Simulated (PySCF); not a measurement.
Gas-phase reaction: 3 SiH₃F → SiF₂ + 2 SiH₄ + HF

Method: PySCF energies plus ideal-gas RRHO corrections (1 bar). The comparison is the NASA 1993 polynomial table, which mixes measured and estimated data. After a fit of one offset per element over all species, the range-separated, M06-2X, PBE0/def2-QZVP and CCSD(T)/def2-TZVPP enthalpies, where run, lie to one side of the table for SiH₃F (+16 kJ/mol), SiF₂ (-43 kJ/mol): a fault of the table's entry, another state or a shared error of the levels is possible; this was not checked at source. † marks an energy on the PBE0/def2-TZVP geometry and frequencies; other levels use their own. MP2 and CCSD(T) freeze the core. 6-31G* has spherical d functions here. All species are closed-shell singlets. B3LYP is the form with VWN-RPA correlation. For this reaction the table lies outside the span of B3LYP, CCSD(T), M06-2X, MP2, PBE0, r2SCAN, ωB97M-V, ωB97X-V in their largest bases here; which side is off was not settled. MP2 isn't extrapolated to the basis-set limit. CCSD(T) isn't extrapolated to the basis-set limit. The table's entry may be an old estimate for SiH₃F, SiF₂ (not checked at source).

| level | ΔH°(298 K), kJ |
|---|---|
| table | 337.9 |
| B3LYP/6-31G* | 244.8 |
| CCSD(T)/def2-SVP† | 210.9 |
| CCSD(T)/def2-TZVPP† | [?] |
| MP2/def2-SVP† | 229.7 |
| PBE/def2-SVP | [?] |
| PBE/def2-TZVP† | [?] |
| PBE0/def2-QZVP† | [?] |
| r2SCAN/def2-TZVP† | 250.7 |
| ωB97X-V/def2-TZVP† | 246.2 |

Task: Some entries are withheld; supply them.

Result: 
- CCSD(T)/def2-TZVPP†, ΔH°(298 K), kJ: 227.9
- PBE/def2-SVP, ΔH°(298 K), kJ: 210.2
- PBE/def2-TZVP†, ΔH°(298 K), kJ: 211.1
- PBE0/def2-QZVP†, ΔH°(298 K), kJ: 226.8
